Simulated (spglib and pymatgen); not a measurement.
**PrSbIr: one structure**

The cell below is in an arbitrary setting: basis, origin, orientation and order of atoms are not standard.

```yaml
crystal:
  lattice:
    - [0.00000, 0.00000, -7.97829]
    - [-7.47000, 0.00000, 0.00000]
    - [-7.47000, 4.59599, -7.97829]
  atoms:
    - { symbol: Ir, position: [0.83798, 0.19318, 0.30758] }
    - { symbol: Ir, position: [0.52022, 0.69318, 0.30758] }
    - { symbol: Ir, position: [0.83798, 0.79264, 0.80758] }
    - { symbol: Ir, position: [0.52022, 0.29264, 0.80758] }
    - { symbol: Pr, position: [0.12080, 0.50864, 0.80758] }
    - { symbol: Pr, position: [0.12080, 0.47718, 0.30758] }
    - { symbol: Pr, position: [0.23740, 0.97718, 0.30758] }
    - { symbol: Pr, position: [0.23740, 0.00864, 0.80758] }
    - { symbol: Sb, position: [0.84262, 0.16843, 0.80758] }
    - { symbol: Sb, position: [0.51558, 0.66843, 0.80758] }
    - { symbol: Sb, position: [0.84262, 0.81739, 0.30758] }
    - { symbol: Sb, position: [0.51558, 0.31739, 0.30758] }
```

**Question.** Find the space group, the conventional cell and the occupied Wyckoff positions.

**Answer.** Orthorhombic, point group mmm, Pearson symbol oP12; the primitive cell holds 12 atoms. Sites, in one of the equivalent choices of origin:

Space group Pnma (No. 62); a = 7.470 Å, b = 4.596 Å, c = 7.978 Å, α = β = γ = 90.00°

```csv
atom,site,symmetry,x,y,z
Pr,4c,.m.,0.0157,0.2500,0.6917
Sb,4c,.m.,0.1755,0.2500,0.0865
Ir,4c,.m.,0.2997,0.2500,0.4089
```

The structure is the DFT-relaxed one (GGA, GGA+U or r2SCAN) of Materials Project entry mp-1209285. Analysis: spglib and pymatgen, 0.01 Å.
